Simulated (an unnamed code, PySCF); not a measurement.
Process, species as SMILES: [CH-]=CCC#N -> C/C=[C-]\C#N
Geometries: B3LYP-D3(BJ)/def2-TZVP minima from the unnamed code, one conformer each, not searched for the lowest. Frequencies are from the unnamed code or PySCF. Unstable Hartree-Fock reference: C/C=[C-]\C#N.

Wanted: isomerisation energy (enthalpy at 298 K, with B3LYP-D3(BJ) rigid-rotor harmonic-oscillator terms), in kcal/mol. Valence correlation only, unless marked. No spin-orbit coupling. No relativistic terms. Anions need diffuse functions: aug- sets have them; def2-D sets add few; the other sets have none. Basis-set limits of correlation are two-point, X^-3; Hartree-Fock from the larger set. The bracket is a focal-point correction in the basis named.

```json
[
 {"level": "HSE06-D3(BJ)/def2-TZVPD", "program": "unnamed code + dftd3", "isomerisation energy (kcal/mol)": "[?]"},
 {"level": "CCSD/aug-cc-pVTZ", "program": "unnamed code", "isomerisation energy (kcal/mol)": "-19.9"},
 {"level": "CCSD(T) with core electrons/cc-pwCVTZ", "program": "unnamed code", "isomerisation energy (kcal/mol)": "-22.1"},
 {"level": "RI-MP2/CBS(aug-cc-pVTZ,aug-cc-pVQZ)+[CCSD(T)-MP2]/aug-cc-pVTZ", "program": "unnamed code", "isomerisation energy (kcal/mol)": "[?]"}
]
```

Q: Some entries are withheld; supply them.

A: 
- HSE06-D3(BJ)/def2-TZVPD, isomerisation energy (kcal/mol): -23.7
- RI-MP2/CBS(aug-cc-pVTZ,aug-cc-pVQZ)+[CCSD(T)-MP2]/aug-cc-pVTZ, isomerisation energy (kcal/mol): -21.0
